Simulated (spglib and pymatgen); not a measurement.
HfPRu structure problem

This cell was written in a non-standard basis with a shifted origin.

```yaml
crystal:
  lattice:
    - [1.96652, 7.03275, -1.34326]
    - [-0.53198, 5.28974, -3.55988]
    - [-5.82211, -7.90415, 6.37438]
  atoms:
    - { symbol: Hf, position: [0.15781, 0.47409, 0.62361] }
    - { symbol: Hf, position: [0.32483, 0.05760, 0.79063] }
    - { symbol: Hf, position: [0.74132, 0.89058, 0.20712] }
    - { symbol: P, position: [0.57465, 0.64076, 0.54045] }
    - { symbol: P, position: [0.90799, 0.30742, 0.87379] }
    - { symbol: P, position: [0.74132, 0.47409, 0.20712] }
    - { symbol: Ru, position: [0.48772, 0.22049, 0.45352] }
    - { symbol: Ru, position: [0.24132, 0.72769, 0.20712] }
    - { symbol: Ru, position: [0.99492, 0.97409, 0.96072] }
```

Determine the space group and list the independent atoms.

Hexagonal, point group -6m2, Pearson symbol hP9; the primitive cell holds 9 atoms. Sites, in one of the equivalent choices of origin:

Space group P-62m (No. 189); a = 6.3982 Å, b = 6.3982 Å, c = 3.7675 Å, α = 90.00°, β = 90.00°, γ = 120.00°

```json
[
 {"atom": "Hf", "site": "3g", "symmetry": "m2m", "x": "0.4165", "y": "0.4165", "z": "0.5000"},
 {"atom": "P", "site": "2c", "symmetry": "-6..", "x": "0.3333", "y": "0.6667", "z": "0.0000"},
 {"atom": "P", "site": "1b", "symmetry": "-62m", "x": "0.0000", "y": "0.0000", "z": "0.5000"},
 {"atom": "Ru", "site": "3f", "symmetry": "m2m", "x": "0.0000", "y": "0.2464", "z": "0.0000"}
]
```

Structure: Materials Project mp-15963, relaxed with DFT. Worked out with spglib and pymatgen to 0.01 Å.
